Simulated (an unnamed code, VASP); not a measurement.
# SnTe2 in two plane-wave programs, part 2 of 2

One calculation is typed for both programs; each brings its own data sets. How far apart do they land? Of the first pair: The structure shown is the start of the unnamed-code relaxation below; VASP solves that cell, so the two are compared at the walk's first step.

VASP 6.6.1 and the unnamed code.

So far: Set-up; the unnamed code: relaxation, PBEsol; VASP: single point, PBEsol, start cell, pair 1.

## (3) VASP: single point, PBEsol, start cell, pair 1 (continued)

Level of this step: PBEsol; plane waves and PAW (Te, Sn_d) (VASP).

Numbers of over 12 decimals in the logs are rounded to 6 here.

Parts of OUTCAR (step 3):

```text
ion  position               nearest neighbor table
   1  0.000  0.000  0.374-   3 2.65   3 2.65   3 2.65
   2  0.667  0.667  0.266-   3 2.65   3 2.65   3 2.65
   3  0.333  0.333  0.320-   2 2.65   2 2.65   2 2.65   1 2.65   1 2.65   1 2.65

  LATTYP: Found a hexagonal cell.
 ALAT       =     3.6132725692
 C/A-ratio  =     8.3953248528

 Subroutine GETGRP returns: Found 12 space group operations
 (whereof  6 operations were pure point group operations)

The static configuration has the point symmetry C_3v.
 The point group associated with its full space group is D_3d.

 Found      8 irreducible k-points:

   k-points           NKPTS =      8   k-points in BZ     NKDIM =      8   number of bands    NBANDS=     19

   dimension x,y,z NGX =    24 NGY =   24 NGZ =  200
   dimension x,y,z NGXF=    48 NGYF=   48 NGZF=  400

   ENCUT  =  400.0 eV  29.40 Ry    5.42 a.u.   5.89  5.89 49.47*2*pi/ulx,y,z

   NELECT =      26.0000    total number of electrons

 k-points in reciprocal lattice and weights: Automatic mesh
   0.00000000  0.00000000  0.00000000       0.020
   0.14285714  0.00000000  0.00000000       0.122
   0.28571429  0.00000000  0.00000000       0.122
   0.42857143 -0.00000000  0.00000000       0.122
   0.28571429  0.14285714  0.00000000       0.122
   0.42857143  0.14285714  0.00000000       0.245
  -0.42857143  0.14285714  0.00000000       0.122
  -0.42857143  0.28571429  0.00000000       0.122

 dipolmoment           0.000000      0.000000     -0.000007 electrons x Angstroem

 average (electrostatic) potential at core
       1 -95.7656       2 -95.7656       3-108.7998

 E-fermi :  -1.2098

 k-point     1 :       0.0000    0.0000    0.0000
  band No.  band energies     occupation
    ...
      9      -4.3481      2.00000
     10      -1.9780      2.00000
     11      -1.9780      2.00000
     12      -1.1723      0.64108
     13      -1.1723      0.64107
     14       1.0424      0.00000
     15       1.8315      0.00000
     16       2.3481      0.00000
     17       2.3481      0.00000
     18       2.6386      0.00000
    ...

 k-point     2 :       0.1429    0.0000    0.0000
  band No.  band energies     occupation
    ...
      8      -8.1774      2.00000
      9      -4.3401      2.00000
     10      -4.0698      2.00000
     11      -2.9129      2.00000
     12      -2.7241      2.00000
     13      -1.1485      0.45361
     14       0.9411      0.00000
     15       1.9038      0.00000
     16       2.8129      0.00000
     17       3.0642      0.00000
    ...

 k-point     3 :       0.2857    0.0000    0.0000
  band No.  band energies     occupation
    ...
      9      -6.7063      2.00000
     10      -5.0399      2.00000
     11      -4.0588      2.00000
     12      -3.4596      2.00000
     13      -1.6259      1.99951
     14      -0.6619      0.00003
     15       1.9827      0.00000
     16       2.4095      0.00000
     17       3.0884      0.00000
     18       3.7827      0.00000
    ...

  Total       14.7041749     14.7041810     13.4335249      0.0000000      0.0000000     -0.0000000
  in kB       68.6880168     68.6880457     62.7523947      0.0000000      0.0000000     -0.0000000
  external PRESSURE =      66.7094857 kB  Pullay stress =       0.0000000 kB

  energy-cutoff  :      400.00
  volume of cell :      342.98
      direct lattice vectors                 reciprocal lattice vectors
     3.613272000  0.000000000  0.000000000     0.276757465 -0.159785964  0.000000000
     1.806636000  3.129186000  0.000000000     0.000000000  0.319571927  0.000000000
     0.000000000  0.000000000 30.334597000     0.000000000  0.000000000  0.032965660

 POSITION                                       TOTAL-FORCE (eV/Angst)
 -----------------------------------------------------------------------------------
      0.00000      0.00000     11.34132        -0.000000      0.000000      4.117946
      3.61327      2.08612      8.07403        -0.000000     -0.000000     -4.117946
      1.80664      1.04306      9.70767         0.000000     -0.000000     -0.000000
 -----------------------------------------------------------------------------------
    total drift:                                0.000000      0.000000     -0.000675

  FREE ENERGIE OF THE ION-ELECTRON SYSTEM (eV)
  ---------------------------------------------------
  free  energy   TOTEN  =        -9.4841295118 eV

  energy  without entropy=       -9.4749616440  energy(sigma->0) =       -9.47954558

 vacuum level on the upper side and lower side of the slab         3.001         3.001

 total charge
# of ion       s       p       d       tot
------------------------------------------
    1        1.405   2.086   0.062   3.553
    2        1.405   2.086   0.062   3.553
    3        1.139   1.398  10.204  12.742
--------------------------------------------------
tot          3.949   5.571  10.329  19.848

[... 3 further parts left out ...]
```

## (4) Side by side

Known differences besides the potentials themselves: the unnamed code cuts the interaction across the vacuum, VASP repeats the sheet with a dipole correction (LDIPOL); the data sets hold 46 valence electrons in the unnamed code (on its default PAW (the set named soft_2) files) and 26 in VASP; the cutoff is 420 eV in the unnamed code and 400 eV in VASP; the unnamed code makes its cores anew for this functional, VASP keeps those of its PBE data sets. Total energies have different zeros and are not compared.

Forces (eV/Å; atoms numbered as in POSCAR):

| atom | unnamed code x, y, z | VASP x, y, z |
| --- | --- | --- |
| Te1 | 0.000, 0.000, 4.049 | 0.000, 0.000, 4.118 |
| Te2 | 0.000, 0.000, -4.049 | 0.000, 0.000, -4.118 |
| Sn3 | 0.000, 0.000, 0.000 | 0.000, 0.000, 0.000 |

The forces differ by 32 meV/Å r.m.s., which is 1.7 % of the r.m.s. force of 1.941 eV/Å (both taken over all components). Where the cell holds vacuum, a pressure given here is an average over it and none of the material.

## (5) the unnamed code: relaxation, PBEsol

This run makes the geometry at which the two programs are then compared.

The structure compared here is the end of the unnamed-code relaxation.

This is the run of step 2 again, met here at its other cell.

## (6) VASP: single point, PBEsol, relaxed cell, pair 2

The same cell, functional, mesh and smearing now go to VASP, with its own data sets.

The input, INCAR:

```
SYSTEM = SnTe2
PREC = Accurate
ENCUT = 400
EDIFF = 1E-06
NELM = 120
ISMEAR = -1
SIGMA = 0.05
LREAL = .FALSE.
ALGO = Normal
GGA = PS
NBANDS = 19
LORBIT = 11
LWAVE = .FALSE.
LCHARG = .FALSE.
ISIF = 2
LDIPOL = .TRUE.
IDIPOL = 3
DIPOL = 0.5 0.5 0.32
LVHAR = .TRUE.
LASPH = .TRUE.
GGA_COMPAT = .FALSE.
NELMDL = -8
```

The input, POSCAR:

```
SnTe2
1.0
    4.0268959888      0.0000000032      0.0000000000
    2.0134479916      3.4873942263      0.0000000000
    0.0000000000      0.0000000000     30.3345967641
Te Sn
2 1
Direct
    0.0000000000      0.0000000000      0.3790928255
    0.6666666667      0.6666666667      0.2609469598
    0.3333333333      0.3333333333      0.3200198926
```

The input, KPOINTS:

```
Automatic mesh
0
Gamma
7 7 1
0 0 0
```

Potentials, in the order of the species: Te and Sn_d (PBE family, release 64).

Started as:

```bash
$ mpirun -np 1 vasp_std
```

The program printed:

```text
[banner, memory and clock lines left out]
running    1 mpi-ranks, on    1 nodes
[...]
[... a notice as in an earlier step ...]

 LDA part: xc-table for (Slater+PW92), standard interpolation
 POSCAR, INCAR and KPOINTS ok, starting setup
[...]
entering main loop
       N       E                     dE             d eps       ncg     rms          rms(c)
DAV:   1     0.149882619801E+03    0.14988E+03   -0.91264E+03   368   0.819E+02
DAV:   2     0.217578433355E+01   -0.14771E+03   -0.14541E+03   407   0.204E+02
DAV:   3    -0.110324132446E+02   -0.13208E+02   -0.13164E+02   383   0.722E+01
DAV:   4    -0.115201373031E+02   -0.48772E+00   -0.48708E+00   462   0.160E+01
[...]
DAV:  22    -0.114278604878E+02   -0.27306E-05   -0.63522E-08   301   0.872E-04    0.489E-04
DAV:  23    -0.114278624440E+02   -0.19562E-05   -0.29608E-08   302   0.564E-04    0.540E-05
DAV:  24    -0.114278630095E+02   -0.56556E-06   -0.50488E-09   276   0.265E-04
   1 F= -.11427863E+02 E0= -.11421974E+02  d E =-.117784E-01
```

Parts of OUTCAR (step 6):

```text
  Total        0.0302759      0.0302759      0.0491020     -0.0000000     -0.0000000      0.0000000
  in kB        0.1138671      0.1138671      0.1846716     -0.0000000     -0.0000000      0.0000000
  external PRESSURE =       0.1374686 kB  Pullay stress =       0.0000000 kB

 POSITION                                       TOTAL-FORCE (eV/Angst)
 -----------------------------------------------------------------------------------
      0.00000      0.00000     11.49963         0.000000      0.000000      0.019545
      4.02690      2.32493      7.91572         0.000000     -0.000000     -0.019545
      2.01345      1.16246      9.70767        -0.000000     -0.000000      0.000000
 -----------------------------------------------------------------------------------
    total drift:                                0.000001      0.000000     -0.000029

  FREE ENERGIE OF THE ION-ELECTRON SYSTEM (eV)
  ---------------------------------------------------
  free  energy   TOTEN  =       -11.4278630095 eV

  energy  without entropy=      -11.4160846580  energy(sigma->0) =      -11.42197383

[... 1 part as in an earlier step ...]

[... 2 further parts left out ...]
[key lines of the parts left out:]
E-fermi :  -2.5942
```

## (7) Side by side

What differs besides the data sets and the points named for the pairs above, as far as they apply: the data sets hold 46 valence electrons in the unnamed code (on its default PAW (the set named soft_2) files) and 26 in VASP. Total energies have different zeros and are not compared.

The largest component of a force difference here is 20 meV/Å. Where the cell holds vacuum, a pressure given here is an average over it and none of the material.

## (8) What came out

| Item | Value |
| --- | --- |
| r.m.s. force difference (single point, PBEsol, start cell, pair 1) | 1.7 % of the r.m.s. force |
| r.m.s. force difference (single point, PBEsol, relaxed cell, pair 2) | 9.7 meV/Å |

In words: The r.m.s. force difference is 9.7 meV/Å (single point, PBEsol, relaxed cell, pair 2), within the 12 meV/Å picked in this series as the mark of a large difference. The data sets hold unlike numbers of valence electrons (46 in the unnamed code and 26 in VASP), so part of the differences may come from the potentials. How closely two codes agree says nothing of how well the functional describes the real material.

[Lines on the potential files, build, host, timing and source positions are cut from VASP's logs without a mark.]

[Logs are printed without paths, hosts, clocks, repeated set-up lines and the standing remarks that a program may print on its own settings, such as how far it seeks lower states.]

[Hosts, paths, dates, database ids (printed as entryN), source tags and the programs' standing remarks are cut or masked in the printed files.]

[VASP runs that did not converge can be left out without a line of their own.]
